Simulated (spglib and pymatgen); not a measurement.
Er6MnTe2 in P-62m

Space group P-62m (No. 189); a = b = 8.162 Å, c = 4.125 Å, α = β = 90.00°, γ = 120.00°

| atom | site | symmetry | x | y | z |
|---|---|---|---|---|---|
| Er | 3g | m2m | 0.6066 | 0.6066 | 0.5000 |
| Er | 3f | m2m | 0.2396 | 0.2396 | 0.0000 |
| Mn | 1b | -62m | 0.0000 | 0.0000 | 0.5000 |
| Te | 2c | -6.. | 0.3333 | 0.6667 | 0.0000 |

### Question
Describe the stacking of atomic layers parallel to (100) and the surface mesh of an ideal cut.

### Answer
Surface mesh 4.125 Å × 8.162 Å, angle 90.0°, area 33.67 Å². The stacking repeats (up to a lateral shift) every 7.068 Å. Layers (atoms within 0.1 Å grouped), per mesh:

```json
[
 {"layer": "1", "height (Å)": "0.00", "atoms": "Mn Er2", "gap to next (Å)": "1.69"},
 {"layer": "2", "height (Å)": "1.69", "atoms": "Er", "gap to next (Å)": "0.66"},
 {"layer": "3", "height (Å)": "2.36", "atoms": "Te", "gap to next (Å)": "0.42"},
 {"layer": "4", "height (Å)": "2.78", "atoms": "Er", "gap to next (Å)": "1.51"},
 {"layer": "5", "height (Å)": "4.29", "atoms": "Er", "gap to next (Å)": "0.42"},
 {"layer": "6", "height (Å)": "4.71", "atoms": "Te", "gap to next (Å)": "0.66"},
 {"layer": "7", "height (Å)": "5.38", "atoms": "Er", "gap to next (Å)": "1.69"}
]
```

Coordinates from mp-1078859 of the Materials Project (computed, not measured). Analysis: spglib and pymatgen, 0.01 Å.
